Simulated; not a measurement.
Time series of an NVE run of Li2O (antifluorite type), a model cell with F and charge-balancing vacancies on random sites, cell Li60O28F4, with the crystal as the starting point [in the run: it stayed crystalline; density 1.83 g/cm³, volume +8 % from the start crystal's]. Method: PBE (plane waves, PAW). Free energies are counted from the first row's. On the run's last frame a denser k-mesh moved the forces by 0.003 eV/Å rms, the static pressure by -0.02 GPa and the free energy by -1 meV/atom, which is about how far such values are converged.

```json
[
 {"t (fs)": "0.0", "F − F0 (eV)": "0.000", "E_kin (eV)": "9.389", "P (GPa)": "-0.54", "gap at the supercell's Γ (eV)": "3.77"},
 {"t (fs)": "112.5", "F − F0 (eV)": "0.487", "E_kin (eV)": "8.910", "P (GPa)": "-0.12", "gap at the supercell's Γ (eV)": "3.94"},
 {"t (fs)": "225.0", "F − F0 (eV)": "1.662", "E_kin (eV)": "7.735", "P (GPa)": "-0.05", "gap at the supercell's Γ (eV)": "3.77"},
 {"t (fs)": "337.5", "F − F0 (eV)": "0.425", "E_kin (eV)": "8.969", "P (GPa)": "0.19", "gap at the supercell's Γ (eV)": "3.67"},
 {"t (fs)": "450.0", "F − F0 (eV)": "1.020", "E_kin (eV)": "8.380", "P (GPa)": "0.28", "gap at the supercell's Γ (eV)": "3.53"},
 {"t (fs)": "562.5", "F − F0 (eV)": "1.471", "E_kin (eV)": "7.929", "P (GPa)": "-0.47", "gap at the supercell's Γ (eV)": "3.66"},
 {"t (fs)": "675.0", "F − F0 (eV)": "1.614", "E_kin (eV)": "7.784", "P (GPa)": "0.09", "gap at the supercell's Γ (eV)": "3.54"},
 {"t (fs)": "787.5", "F − F0 (eV)": "1.339", "E_kin (eV)": "8.058", "P (GPa)": "0.44", "gap at the supercell's Γ (eV)": "3.77"},
 {"t (fs)": "900.0", "F − F0 (eV)": "1.404", "E_kin (eV)": "7.995", "P (GPa)": "1.04", "gap at the supercell's Γ (eV)": "3.63"},
 {"t (fs)": "1012.5", "F − F0 (eV)": "0.918", "E_kin (eV)": "8.483", "P (GPa)": "-0.09", "gap at the supercell's Γ (eV)": "3.78"},
 {"t (fs)": "1125.0", "F − F0 (eV)": "1.646", "E_kin (eV)": "7.757", "P (GPa)": "-0.12", "gap at the supercell's Γ (eV)": "3.54"},
 {"t (fs)": "1237.5", "F − F0 (eV)": "0.654", "E_kin (eV)": "8.741", "P (GPa)": "0.50", "gap at the supercell's Γ (eV)": "3.74"},
 {"t (fs)": "1350.0", "F − F0 (eV)": "1.790", "E_kin (eV)": "7.610", "P (GPa)": "0.43", "gap at the supercell's Γ (eV)": "3.71"},
 {"t (fs)": "1462.5", "F − F0 (eV)": "1.980", "E_kin (eV)": "7.422", "P (GPa)": "0.57", "gap at the supercell's Γ (eV)": "3.55"},
 {"t (fs)": "1575.0", "F − F0 (eV)": "1.160", "E_kin (eV)": "8.238", "P (GPa)": "-0.32", "gap at the supercell's Γ (eV)": "3.72"},
 {"t (fs)": "1687.5", "F − F0 (eV)": "0.927", "E_kin (eV)": "8.474", "P (GPa)": "-0.24", "gap at the supercell's Γ (eV)": "3.10"},
 {"t (fs)": "1800.0", "F − F0 (eV)": "1.619", "E_kin (eV)": "7.780", "P (GPa)": "0.19", "gap at the supercell's Γ (eV)": "3.54"},
 {"t (fs)": "1912.5", "F − F0 (eV)": "1.182", "E_kin (eV)": "8.217", "P (GPa)": "-0.23", "gap at the supercell's Γ (eV)": "3.64"},
 {"t (fs)": "2025.0", "F − F0 (eV)": "1.748", "E_kin (eV)": "7.656", "P (GPa)": "-0.25", "gap at the supercell's Γ (eV)": "3.68"},
 {"t (fs)": "2137.5", "F − F0 (eV)": "2.007", "E_kin (eV)": "7.396", "P (GPa)": "0.23", "gap at the supercell's Γ (eV)": "3.67"},
 {"t (fs)": "2250.0", "F − F0 (eV)": "2.197", "E_kin (eV)": "7.207", "P (GPa)": "0.02", "gap at the supercell's Γ (eV)": "3.77"},
 {"t (fs)": "2362.5", "F − F0 (eV)": "1.280", "E_kin (eV)": "8.120", "P (GPa)": "-0.58", "gap at the supercell's Γ (eV)": "3.67"},
 {"t (fs)": "2475.0", "F − F0 (eV)": "2.142", "E_kin (eV)": "7.261", "P (GPa)": "-0.67", "gap at the supercell's Γ (eV)": "3.18"},
 {"t (fs)": "2587.5", "F − F0 (eV)": "1.646", "E_kin (eV)": "7.752", "P (GPa)": "0.33", "gap at the supercell's Γ (eV)": "3.71"},
 {"t (fs)": "2700.0", "F − F0 (eV)": "0.864", "E_kin (eV)": "8.533", "P (GPa)": "0.23", "gap at the supercell's Γ (eV)": "3.66"},
 {"t (fs)": "2812.5", "F − F0 (eV)": "1.563", "E_kin (eV)": "7.838", "P (GPa)": "0.28", "gap at the supercell's Γ (eV)": "3.83"},
 {"t (fs)": "2925.0", "F − F0 (eV)": "0.980", "E_kin (eV)": "8.417", "P (GPa)": "-0.08", "gap at the supercell's Γ (eV)": "3.79"},
 {"t (fs)": "3037.5", "F − F0 (eV)": "1.227", "E_kin (eV)": "8.176", "P (GPa)": "-0.61", "gap at the supercell's Γ (eV)": "3.75"},
 {"t (fs)": "3150.0", "F − F0 (eV)": "0.045", "E_kin (eV)": "9.350", "P (GPa)": "-0.31", "gap at the supercell's Γ (eV)": "3.36"},
 {"t (fs)": "3262.5", "F − F0 (eV)": "1.589", "E_kin (eV)": "7.811", "P (GPa)": "0.16", "gap at the supercell's Γ (eV)": "3.63"},
 {"t (fs)": "3375.0", "F − F0 (eV)": "1.930", "E_kin (eV)": "7.471", "P (GPa)": "0.38", "gap at the supercell's Γ (eV)": "3.52"},
 {"t (fs)": "3487.5", "F − F0 (eV)": "1.464", "E_kin (eV)": "7.936", "P (GPa)": "-0.17", "gap at the supercell's Γ (eV)": "3.48"},
 {"t (fs)": "3600.0", "F − F0 (eV)": "1.496", "E_kin (eV)": "7.903", "P (GPa)": "0.09", "gap at the supercell's Γ (eV)": "3.76"},
 {"t (fs)": "3712.5", "F − F0 (eV)": "0.648", "E_kin (eV)": "8.747", "P (GPa)": "0.54", "gap at the supercell's Γ (eV)": "3.74"},
 {"t (fs)": "3825.0", "F − F0 (eV)": "1.631", "E_kin (eV)": "7.768", "P (GPa)": "0.05", "gap at the supercell's Γ (eV)": "3.67"},
 {"t (fs)": "3937.5", "F − F0 (eV)": "1.628", "E_kin (eV)": "7.773", "P (GPa)": "0.11", "gap at the supercell's Γ (eV)": "3.81"},
 {"t (fs)": "4050.0", "F − F0 (eV)": "1.847", "E_kin (eV)": "7.556", "P (GPa)": "0.85", "gap at the supercell's Γ (eV)": "3.90"},
 {"t (fs)": "4162.5", "F − F0 (eV)": "1.456", "E_kin (eV)": "7.941", "P (GPa)": "0.41", "gap at the supercell's Γ (eV)": "3.83"},
 {"t (fs)": "4275.0", "F − F0 (eV)": "1.915", "E_kin (eV)": "7.486", "P (GPa)": "-0.14", "gap at the supercell's Γ (eV)": "3.46"},
 {"t (fs)": "4387.5", "F − F0 (eV)": "1.101", "E_kin (eV)": "8.297", "P (GPa)": "0.43", "gap at the supercell's Γ (eV)": "3.76"},
 {"t (fs)": "4500.0", "F − F0 (eV)": "1.777", "E_kin (eV)": "7.622", "P (GPa)": "-0.15", "gap at the supercell's Γ (eV)": "3.77"},
 {"t (fs)": "4612.5", "F − F0 (eV)": "1.932", "E_kin (eV)": "7.467", "P (GPa)": "0.52", "gap at the supercell's Γ (eV)": "3.59"},
 {"t (fs)": "4725.0", "F − F0 (eV)": "1.552", "E_kin (eV)": "7.850", "P (GPa)": "-0.18", "gap at the supercell's Γ (eV)": "3.56"},
 {"t (fs)": "4837.5", "F − F0 (eV)": "0.852", "E_kin (eV)": "8.546", "P (GPa)": "0.32", "gap at the supercell's Γ (eV)": "3.79"},
 {"t (fs)": "4950.0", "F − F0 (eV)": "1.533", "E_kin (eV)": "7.867", "P (GPa)": "0.36", "gap at the supercell's Γ (eV)": "3.63"},
 {"t (fs)": "5062.5", "F − F0 (eV)": "2.029", "E_kin (eV)": "7.372", "P (GPa)": "0.38", "gap at the supercell's Γ (eV)": "3.74"},
 {"t (fs)": "5175.0", "F − F0 (eV)": "1.116", "E_kin (eV)": "8.284", "P (GPa)": "0.17", "gap at the supercell's Γ (eV)": "3.71"},
 {"t (fs)": "5287.5", "F − F0 (eV)": "1.533", "E_kin (eV)": "7.868", "P (GPa)": "0.41", "gap at the supercell's Γ (eV)": "3.90"},
 {"t (fs)": "5400.0", "F − F0 (eV)": "2.046", "E_kin (eV)": "7.355", "P (GPa)": "0.06", "gap at the supercell's Γ (eV)": "3.66"},
 {"t (fs)": "5512.5", "F − F0 (eV)": "1.768", "E_kin (eV)": "7.630", "P (GPa)": "0.29", "gap at the supercell's Γ (eV)": "3.64"},
 {"t (fs)": "5625.0", "F − F0 (eV)": "1.321", "E_kin (eV)": "8.078", "P (GPa)": "-0.18", "gap at the supercell's Γ (eV)": "3.61"},
 {"t (fs)": "5737.5", "F − F0 (eV)": "1.766", "E_kin (eV)": "7.636", "P (GPa)": "0.35", "gap at the supercell's Γ (eV)": "3.34"},
 {"t (fs)": "5850.0", "F − F0 (eV)": "1.051", "E_kin (eV)": "8.344", "P (GPa)": "0.19", "gap at the supercell's Γ (eV)": "3.39"},
 {"t (fs)": "5962.5", "F − F0 (eV)": "0.759", "E_kin (eV)": "8.641", "P (GPa)": "-0.44", "gap at the supercell's Γ (eV)": "3.58"},
 {"t (fs)": "6075.0", "F − F0 (eV)": "0.923", "E_kin (eV)": "8.476", "P (GPa)": "-0.10", "gap at the supercell's Γ (eV)": "3.75"},
 {"t (fs)": "6187.5", "F − F0 (eV)": "0.965", "E_kin (eV)": "8.431", "P (GPa)": "-0.14", "gap at the supercell's Γ (eV)": "3.81"},
 {"t (fs)": "6300.0", "F − F0 (eV)": "1.449", "E_kin (eV)": "7.953", "P (GPa)": "0.25", "gap at the supercell's Γ (eV)": "3.39"},
 {"t (fs)": "6412.5", "F − F0 (eV)": "1.504", "E_kin (eV)": "7.897", "P (GPa)": "0.90", "gap at the supercell's Γ (eV)": "3.70"},
 {"t (fs)": "6525.0", "F − F0 (eV)": "1.089", "E_kin (eV)": "8.311", "P (GPa)": "0.22", "gap at the supercell's Γ (eV)": "3.78"},
 {"t (fs)": "6637.5", "F − F0 (eV)": "1.280", "E_kin (eV)": "8.115", "P (GPa)": "0.41", "gap at the supercell's Γ (eV)": "3.66"},
 {"t (fs)": "6750.0", "F − F0 (eV)": "0.842", "E_kin (eV)": "8.555", "P (GPa)": "0.18", "gap at the supercell's Γ (eV)": "3.86"},
 {"t (fs)": "6862.5", "F − F0 (eV)": "1.625", "E_kin (eV)": "7.775", "P (GPa)": "-0.15", "gap at the supercell's Γ (eV)": "3.49"},
 {"t (fs)": "6975.0", "F − F0 (eV)": "2.321", "E_kin (eV)": "7.084", "P (GPa)": "0.56", "gap at the supercell's Γ (eV)": "3.52"},
 {"t (fs)": "7087.5", "F − F0 (eV)": "1.137", "E_kin (eV)": "8.263", "P (GPa)": "-0.34", "gap at the supercell's Γ (eV)": "3.49"},
 {"t (fs)": "7200.0", "F − F0 (eV)": "1.281", "E_kin (eV)": "8.118", "P (GPa)": "0.51", "gap at the supercell's Γ (eV)": "3.62"},
 {"t (fs)": "7312.5", "F − F0 (eV)": "1.873", "E_kin (eV)": "7.527", "P (GPa)": "-0.17", "gap at the supercell's Γ (eV)": "3.80"},
 {"t (fs)": "7425.0", "F − F0 (eV)": "1.377", "E_kin (eV)": "8.022", "P (GPa)": "0.03", "gap at the supercell's Γ (eV)": "3.62"}
]
```

Problem. Estimate the mean temperature and pressure of the run and judge its energy conservation.

Solution. With 3N − 3 = 273 degrees of freedom, T = 2⟨E_kin⟩/((3N − 3)k_B) = 686 ± 1 K over all steps; mean pressure 0.13 ± 0.02 GPa; F + E_kin drifts by 0.00 meV/atom per ps, negligible against the kinetic energy of 88 meV/atom. The gap at the supercell's Γ point averages 3.66 eV.
